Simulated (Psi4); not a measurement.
C₂N₂, charge -1, doublet, at a GFN2-xTB geometry of the parent state (a state made from the parent by changing its charge; the spin is typed, not shown lowest) (a gas-phase anion, which may not be bound at this level); PBE/3-21G in Psi4.

The Psi4 input:
```
memory 2 GB

molecule {
-1 2
  N    -0.00000000   -0.00000000   -1.83510915
  C    -0.00000000   -0.00000000   -0.68909940
  C     0.00000000    0.00000000    0.68909940
  N     0.00000000    0.00000000    1.83510915
}

set basis 3-21g
set reference uks

energy('pbe')
print_variables()
```

What the program printed (banner, timings and long lists left out):

```
   => Loading Basis Set <=

    Name: 3-21G
    Role: ORBITAL
    Keyword: BASIS

         ---------------------------------------------------------
                                   SCF
               by Justin Turney, Rob Parrish, Andy Simmonett
                          and Daniel G. A. Smith
                              UKS Reference
         ---------------------------------------------------------

  ==> Geometry <==

    Molecular point group: d2h
    Full point group: D_inf_h

    Geometry (in Angstrom), charge = -1, multiplicity = 2:

       Center              X                  Y                   Z               Mass
    ------------   -----------------  -----------------  -----------------  -----------------
         N            0.000000000000     0.000000000000    -1.835109150000    14.003074004430
         C            0.000000000000     0.000000000000    -0.689099400000    12.000000000000
         C            0.000000000000     0.000000000000     0.689099400000    12.000000000000
         N            0.000000000000     0.000000000000     1.835109150000    14.003074004430

  Running in d2h symmetry.

  Rotational constants: A = ************  B =      0.15947  C =      0.15947 [cm^-1]
  Rotational constants: A = ************  B =   4780.76932  C =   4780.76932 [MHz]
  Nuclear repulsion =   77.284912305659105

  Charge       = -1
  Multiplicity = 2
  Electrons    = 27
  Nalpha       = 14
  Nbeta        = 13

  ==> Algorithm <==

  SCF Algorithm Type is DF.
  DIIS enabled.
  MOM disabled.
  Fractional occupation disabled.
  Guess Type is SAD.
  Energy threshold   = 1.00e-06
  Density threshold  = 1.00e-06
  Integral threshold = 1.00e-12

  ==> Primary Basis <==

  Basis Set: 3-21G
    Blend: 3-21G
    Number of shells: 20
    Number of basis functions: 36
    Number of Cartesian functions: 36
    Spherical Harmonics?: false
    Max angular momentum: 1

  ==> DFT Potential <==

   => LibXC <=

    Version 7.1.2
    S. Lehtola, C. Steigemann, M. J. T. Oliveira, and M. A. L. Marques,  SoftwareX 7, 1–5 (2018) (10.1016/j.softx.2017.11.002)

   => Composite Functional: PBE <=

    PBE GGA Exchange-Correlation Functional

    J.P. Perdew et. al., Phys. Rev. Lett., 77(18), 3865-3868, 1996

    Deriv               =              1
    GGA                 =           TRUE
    Meta                =          FALSE

    Exchange Hybrid     =          FALSE
    MP2 Hybrid          =          FALSE

   => Exchange Functionals <=

    1.0000     XC_GGA_X_PBE

   => Correlation Functionals <=

    1.0000     XC_GGA_C_PBE

   => LibXC Density Thresholds  <==

    XC_GGA_C_PBE:  1.00E-12
    XC_GGA_X_PBE:  1.00E-15

   => Molecular Quadrature <=

    Radial Scheme          =       TREUTLER
    Pruning Scheme         =           NONE
    Nuclear Scheme         =       TREUTLER

    Blocking Scheme        =         OCTREE
    BS radius alpha        =              1
    Pruning alpha          =              1
    Radial Points          =             75
    Spherical Points       =            302
    Total Points           =          83386
    Total Blocks           =            670
    Max Points             =            255
    Max Functions          =             34
    Weights Tolerance      =       1.00E-15

   => Loading Basis Set <=

    Name: (3-21G AUX)
    Role: JKFIT
    Keyword: DF_BASIS_SCF

  ==> Integral Setup <==

  SCF_SUBTYPE=INCORE selected. In-core MEM_DF algorithm will be used.
  Using in-core AOs.

  ==> MemDFJK: Density-Fitted J/K Matrices <==

    J tasked:                   Yes
    K tasked:                    No
    wK tasked:                   No
    Algorithm:                 Core
    Schwarz Cutoff:           1E-12
    Mask sparsity (%):       2.6235
    Fitting Condition:        1E-10

   => Auxiliary Basis Set <=

  Basis Set: (3-21G AUX)
    Blend: DEF2-UNIVERSAL-JKFIT
    Number of shells: 100
    Number of basis functions: 364
    Number of Cartesian functions: 364
    Spherical Harmonics?: false
    Max angular momentum: 4

  Minimum eigenvalue in the overlap matrix is 3.3376984600E-03.
  Reciprocal condition number of the overlap matrix is 8.2850733492E-04.
    Using symmetric orthogonalization.

  ==> Pre-Iterations <==

  SCF Guess: Superposition of Atomic Densities via on-the-fly atomic UHF (no occupation information).

   -------------------------
    Irrep   Nso     Nmo
   -------------------------
     Ag        10      10
     B1g        0       0
     B2g        4       4
     B3g        4       4
     Au         0       0
     B1u       10      10
     B2u        4       4
     B3u        4       4
   -------------------------
    Total      36      36
   -------------------------

  ==> Iterations <==

                           Total Energy        Delta E     RMS |[F,P]|

   @DF-UKS iter SAD:  -183.97992460494851   -1.83980e+02   0.00000e+00
   @DF-UKS iter   1:  -184.17227563412112   -1.92351e-01   4.25724e-02 DIIS/ADIIS
   @DF-UKS iter   2:  -184.03464662513483    1.37629e-01   5.42644e-02 DIIS/ADIIS
   @DF-UKS iter   3:  -184.30784366336982   -2.73197e-01   2.44801e-02 DIIS/ADIIS
   @DF-UKS iter   4:  -184.37927478546737   -7.14311e-02   6.84932e-03 DIIS/ADIIS
   @DF-UKS iter   5:  -184.38499984419636   -5.72506e-03   3.98520e-04 DIIS/ADIIS
   @DF-UKS iter   6:  -184.38501815160402   -1.83074e-05   3.41105e-05 DIIS
   @DF-UKS iter   7:  -184.38501844744795   -2.95844e-07   9.27247e-06 DIIS
   @DF-UKS iter   8:  -184.38501846772593   -2.02780e-08   3.06645e-07 DIIS
  Energy and wave function converged.

  ==> Post-Iterations <==

   Electrons on quadrature grid:
      Nalpha   =   13.9999983884 ; deviation = -1.612e-06
      Nbeta    =   12.9999984867 ; deviation = -1.513e-06
      Ntotal   =   26.9999968751 ; deviation = -3.125e-06

   @Spin Contamination Metric:   1.592966200E-03
   @S^2 Expected:                7.500000000E-01
   @S^2 Observed:                7.515929662E-01
   @S   Expected:                5.000000000E-01
   @S   Observed:                5.000000000E-01

    Orbital Energies [Eh]
    ---------------------

    Alpha Occupied:

       1B1u  -13.654674     1Ag   -13.654392     2B1u   -9.625417
       2Ag    -9.623341     3Ag    -0.612321     3B1u   -0.600305
       4Ag    -0.373746     1B3u   -0.122934     1B2u   -0.121647
       4B1u   -0.068881     5Ag    -0.055339     1B2g   -0.046507
       1B3g   -0.045638     2B2u    0.178321

    Alpha Virtual:

       2B3u    0.181658     5B1u    0.378260     2B3g    0.381046
       2B2g    0.381741     6Ag     0.594086     6B1u    0.700465
       3B2u    0.877687     3B3u    0.878584     3B2g    1.003465
       3B3g    1.006642     7Ag     1.059125     7B1u    1.140060
       8Ag     1.287355     4B2u    1.313838     4B3u    1.318779
       4B3g    1.417610     4B2g    1.422556     8B1u    1.446290
       9Ag     1.467443     9B1u    2.071747    10Ag     3.096550
      10B1u    3.288003

    Beta Occupied:

       1B1u  -13.648402     1Ag   -13.648119     2B1u   -9.624143
       2Ag    -9.622076     3Ag    -0.601816     3B1u   -0.590102
       4Ag    -0.362891     1B3u   -0.118339     1B2u   -0.099879
       4B1u   -0.056514     5Ag    -0.044004     1B2g   -0.040359
       1B3g   -0.019456

    Beta Virtual:

       2B3u    0.190209     2B2u    0.213091     5B1u    0.386876
       2B2g    0.387017     2B3g    0.406497     6Ag     0.600685
       6B1u    0.706633     3B3u    0.881434     3B2u    0.893832
       3B2g    1.004812     3B3g    1.017730     7Ag     1.066141
       7B1u    1.146551     8Ag     1.294751     4B3u    1.326602
       4B2u    1.347094     4B2g    1.429832     4B3g    1.448686
       8B1u    1.452400     9Ag     1.480599     9B1u    2.082543
      10Ag     3.113345    10B1u    3.302207

    Final Occupation by Irrep:
             Ag   B1g   B2g   B3g    Au   B1u   B2u   B3u
    DOCC [     5,    0,    1,    1,    0,    4,    1,    1 ]
    SOCC [     0,    0,    0,    0,    0,    0,    1,    0 ]
    NA   [     5,    0,    1,    1,    0,    4,    2,    1 ]
    NB   [     5,    0,    1,    1,    0,    4,    1,    1 ]

  @DF-UKS Final Energy:  -184.38501846772593

   => Energetics <=

    Nuclear Repulsion Energy =             77.2849123056591054
    One-Electron Energy =                -408.8175368465335282
    Two-Electron Energy =                 171.7795878493018904
    DFT Exchange-Correlation Energy =     -24.6319817761534239
    Empirical Dispersion Energy =           0.0000000000000000
    VV10 Nonlocal Energy =                  0.0000000000000000
    Total Energy =                       -184.3850184677259278

  UHF NO Occupations:
  HONO-2 :    1B2g 1.9999438
  HONO-1 :    1B3g 1.9994172
  HONO-0 :    2B2u 1.0000000
  LUNO+0 :    2B3g 0.0005828
  LUNO+1 :    2B2g 0.0000562
  LUNO+2 :    2B3u 0.0000417
  LUNO+3 :    5B1u 0.0000356

Computation Completed

Properties will be evaluated at   0.000000,   0.000000,   0.000000 [a0]

Properties computed using the SCF density matrix

 Multipole Moments:

 ------------------------------------------------------------------------------------
     Multipole            Electronic (a.u.)      Nuclear  (a.u.)        Total (a.u.)
 ------------------------------------------------------------------------------------

 L = 1.  Multiply by 2.5417464519 to convert [e a0] to [Debye]
 Dipole X            :          0.0000000            0.0000000            0.0000000
 Dipole Y            :          0.0000000            0.0000000            0.0000000
 Dipole Z            :          0.0000000            0.0000000            0.0000000
 Magnitude           :                                                    0.0000000

 ------------------------------------------------------------------------------------

  Variable Map:
  ----------------------------------------------------------------------------
  "CURRENT ENERGY"              =>    -184.385018467726
  "CURRENT REFERENCE ENERGY"    =>    -184.385018467726
  "DD SOLVATION ENERGY"         =>       0.000000000000
  "DFT FUNCTIONAL TOTAL ENERGY" =>    -184.385018467726
  "DFT TOTAL ENERGY"            =>    -184.385018467726
  "DFT VV10 ENERGY"             =>       0.000000000000
  "DFT XC ENERGY"               =>     -24.631981776153
  "GRID ELECTRONS ALPHA"        =>      13.999998388373
  "GRID ELECTRONS BETA"         =>      12.999998486727
  "GRID ELECTRONS TOTAL"        =>      26.999996875100
  "NUCLEAR REPULSION ENERGY"    =>      77.284912305659
  "ONE-ELECTRON ENERGY"         =>    -408.817536846534
  "PCM POLARIZATION ENERGY"     =>       0.000000000000
  "PE ENERGY"                   =>       0.000000000000
  "SCF ITERATION ENERGY"        =>    -184.385018467726
  "SCF ITERATIONS"              =>       8.000000000000
  "SCF TOTAL ENERGY"            =>    -184.385018467726
  "TWO-ELECTRON ENERGY"         =>     171.779587849302
  "XC GRID RADIAL POINTS"       =>      75.000000000000
  "XC GRID SPHERICAL POINTS"    =>     302.000000000000
  "XC GRID TOTAL POINTS"        =>   83386.000000000000

  Array Variable Map:
  ----------------------------------------------------------------------------
  "CURRENT DIPOLE"              =>       0.000000000000 ... 0.000000000000 1 by 3
  "SCF DIPOLE"                  =>       0.000000000000 ... 0.000000000000 1 by 3
  "SCF TOTAL ENERGIES"          =>    -183.979924604949 ... -184.385018467726 1 by 9
```
